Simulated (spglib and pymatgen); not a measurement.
Space group P4₂/m (No. 84); a = 8.973 Å, b = 8.973 Å, c = 7.504 Å, α = 90.00°, β = 90.00°, γ = 90.00°

```json
[
 {"atom": "Tl", "site": "2b", "symmetry": "2/m..", "x": "0.5000", "y": "0.5000", "z": "0.5000"},
 {"atom": "Tl", "site": "4j", "symmetry": "m..", "x": "0.0783", "y": "0.2670", "z": "0.0000"},
 {"atom": "Bi", "site": "2d", "symmetry": "2/m..", "x": "0.5000", "y": "0.0000", "z": "0.0000"},
 {"atom": "Cl", "site": "8k", "symmetry": "1", "x": "0.4375", "y": "0.2048", "z": "0.2546"},
 {"atom": "Cl", "site": "4j", "symmetry": "m..", "x": "0.0627", "y": "0.2042", "z": "0.5000"}
]
```

Expand the sites to the full conventional cell.

20 atoms, in fractional coordinates:

```
atom       x       y       z
----  ------  ------  ------
Tl    0.5000  0.5000  0.0000
Tl    0.5000  0.5000  0.5000
Tl    0.0783  0.2670  0.0000
Tl    0.2670  0.9217  0.5000
Tl    0.7330  0.0783  0.5000
Tl    0.9217  0.7330  0.0000
Bi    0.0000  0.5000  0.5000
Bi    0.5000  0.0000  0.0000
Cl    0.2048  0.5625  0.2454
Cl    0.2048  0.5625  0.7546
Cl    0.4375  0.2048  0.2546
Cl    0.4375  0.2048  0.7454
Cl    0.5625  0.7952  0.2546
Cl    0.5625  0.7952  0.7454
Cl    0.7952  0.4375  0.2454
Cl    0.7952  0.4375  0.7546
Cl    0.0627  0.2042  0.5000
Cl    0.2042  0.9373  0.0000
Cl    0.7958  0.0627  0.0000
Cl    0.9373  0.7958  0.5000
```

The structure is the DFT-relaxed one (GGA, GGA+U or r2SCAN) of Materials Project entry mp-980659. Worked out with spglib and pymatgen to 0.01 Å.
